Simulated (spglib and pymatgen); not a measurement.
## LuCo₃P₂: a form to analyse

```cif
data_Co18Lu6P12
_chemical_formula_sum 'Lu6 Co18 P12'
_space_group_name_H-M_alt 'Pmmn :1'
_space_group_IT_number 59
_space_group_name_Hall 'P 2 2ab -1ab'
_cell_length_a 3.64604
_cell_length_b 10.45504
_cell_length_c 12.04213
_cell_angle_alpha 90.000
_cell_angle_beta 90.000
_cell_angle_gamma 90.000
loop_
_space_group_symop_operation_xyz
  'x, y, z'
  '-x, -y, z'
  'x+1/2, -y+1/2, -z'
  '-x+1/2, y+1/2, -z'
  '-x+1/2, -y+1/2, -z'
  'x+1/2, y+1/2, -z'
  '-x, y, z'
  'x, -y, z'
loop_
_atom_site_label
_atom_site_type_symbol
_atom_site_symmetry_multiplicity
_atom_site_Wyckoff_symbol
_atom_site_fract_x
_atom_site_fract_y
_atom_site_fract_z
_atom_site_occupancy
Lu1 Lu 2 b 0.50000 0.00000 0.47740 1
Lu2 Lu 4 e 0.50000 0.18090 0.20620 1
Co1 Co 2 a 0.00000 0.00000 0.83980 1
Co2 Co 2 a 0.00000 0.00000 0.29640 1
Co3 Co 2 b 0.50000 0.00000 0.01250 1
Co4 Co 4 e 0.00000 0.16700 0.00520 1
Co5 Co 4 e 0.00000 0.20270 0.56900 1
Co6 Co 4 e 0.00000 0.37780 0.29110 1
P1 P 2 a 0.00000 0.00000 0.11730 1
P2 P 2 a 0.00000 0.00000 0.65390 1
P3 P 4 e 0.00000 0.18720 0.38310 1
P4 P 4 e 0.00000 0.34600 0.10870 1
```

Q: List the strongest reflections for neutron radiation (λ = 1.5401 Å).

A: Simulated powder pattern, neutron, λ = 1.5401 Å (kinematic, ideal powder, no thermal factors, coherent scattering alone; the 30 strongest lines at most, above 1 %, up to 2θ = 90°):

| 2θ (°) | d (Å) | I/Imax (%) | hkl |
|---|---|---|---|
| 33.16 | 2.699 | 15 | (103) |
| 33.42 | 2.678 | 18 | (122) |
| 34.03 | 2.632 | 13 | (033) |
| 34.28 | 2.613 | 22 | (113) |
| 36.39 | 2.466 | 46 | (131) |
| 37.46 | 2.398 | 18 | (123) |
| 38.70 | 2.324 | 100 | (132) |
| 38.75 | 2.321 | 36 | (104) |
| 39.73 | 2.266 | 27 | (114) |
| 41.22 | 2.187 | 26 | (025) |
| 42.31 | 2.134 | 19 | (133) |
| 49.97 | 1.823 | 73 | (200) |
| 52.45 | 1.743 | 42 | (060) |
| 52.51 | 1.741 | 16 | (135) |
| 52.56 | 1.739 | 62 | (036) |
| 55.53 | 1.653 | 26 | (153) |
| 59.33 | 1.556 | 28 | (107) |
| 59.42 | 1.554 | 30 | (154) |
| 63.47 | 1.464 | 14 | (163) |
| 66.72 | 1.400 | 24 | (225) |
| 67.09 | 1.394 | 12 | (164) |
| 75.37 | 1.260 | 50 | (260) |
| 75.46 | 1.258 | 74 | (236) |
| 76.18 | 1.248 | 13 | (157) |
| 78.17 | 1.221 | 19 | (129) |
| 81.33 | 1.182 | 14 | (139) |
| 83.14 | 1.161 | 30 | (167) |
| 84.19 | 1.149 | 23 | (085) |
| 84.76 | 1.142 | 13 | (331) |
| 86.17 | 1.127 | 30 | (332) |

The structure is the DFT-relaxed one (GGA, GGA+U or r2SCAN) of Materials Project entry mp-1200073. By spglib and pymatgen, symprec 0.01 Å.
